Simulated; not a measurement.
Someone proposes this structure and relaxes it. Hexamethyldisiloxane, multiplicity 3.

```xyz
27

C     -2.1240     1.3210    -1.8005
Si    -1.5206     0.0954    -0.5366
C     -2.3818     0.3167     1.1734
C     -1.6347    -1.6903    -1.1358
O      0.1161     0.4637    -0.3362
Si     1.4997     0.0955     0.3906
C      2.7530     1.3534    -0.2604
C      2.0866    -1.6533    -0.1277
C      1.3587     0.1922     2.2677
H     -3.1725     1.2197    -2.0193
H     -1.6296     1.2416    -2.7616
H     -2.0249     2.3996    -1.4674
H     -3.4694     0.1744     1.0704
H     -2.0079    -0.3859     1.8882
H     -2.2159     1.3488     1.5500
H     -2.6514    -1.9580    -1.3342
H     -1.3034    -2.3889    -0.4387
H     -1.1025    -1.8449    -2.0798
H      2.4166     2.4078     0.0265
H      3.7323     1.2693     0.1432
H      2.8922     1.3876    -1.3383
H      3.0139    -1.9149     0.2104
H      2.1097    -1.7228    -1.2551
H      1.4045    -2.3868     0.2383
H      2.3071     0.0824     2.7303
H      0.9328     1.1473     2.5617
H      0.6154    -0.5701     2.6409
```
Charge 0, spin multiplicity 3.

Q: Describe the outcome of relaxing it with PBE0/def2-SVP, unrestricted as run.

A: After 116 energy evaluations the energy has fallen by 4.35 eV and it ends as a complex of C5H15OSi2 + CH3 (closest contact H22···H26 3.0 Å). Against the intended bonding: No longer counted as bonds: Si6–C9 (1.88 → 4.00 Å). The end point (C1): very flat minimum (lowest mode 4 cm⁻¹; its symmetry is not resolved).

Final geometry:
```xyz
27

C     -2.3289     1.1229    -2.4695
Si    -1.8797     0.1694    -0.9216
C     -2.8771     0.7720     0.5491
C     -2.1465    -1.6722    -1.1756
O     -0.2566     0.4547    -0.6319
Si     1.0466     0.1517     0.3621
C      2.2172     1.6187     0.2481
C      1.9074    -1.4324    -0.1859
C      3.4523    -0.5392     3.4843
H     -3.3923     0.9897    -2.7254
H     -1.7279     0.7844    -3.3279
H     -2.1440     2.1998    -2.3330
H     -3.9563     0.6161     0.3900
H     -2.5902     0.2343     1.4669
H     -2.7126     1.8470     0.7234
H     -3.2007    -1.8934    -1.4084
H     -1.8778    -2.2412    -0.2711
H     -1.5312    -2.0497    -2.0077
H      1.7232     2.5499     0.5632
H      3.0997     1.4591     0.8869
H      2.5588     1.7480    -0.7935
H      2.7851    -1.6307     0.4491
H      2.2493    -1.3355    -1.2310
H      1.2349    -2.3016    -0.1256
H      4.0663     0.3148     3.7727
H      2.4088    -0.3908     3.1993
H      3.8722    -1.5453     3.5130
```

At this level the state lies 4.01 eV above the end found at multiplicity 1. At the end point <S²> = 2.01. Which piece holds the spin is not read from the run. Distances between the pieces and their soft modes are only loosely converged. Bonds are judged by distance (1.2 times the sum of covalent radii, 1.32 for bridging hydrogen, 1.5 where pieces are held stiffly; atoms across a flat four-ring of two O, N, S or halogen bridges, and doubly bridged s-block atoms, are not joined).
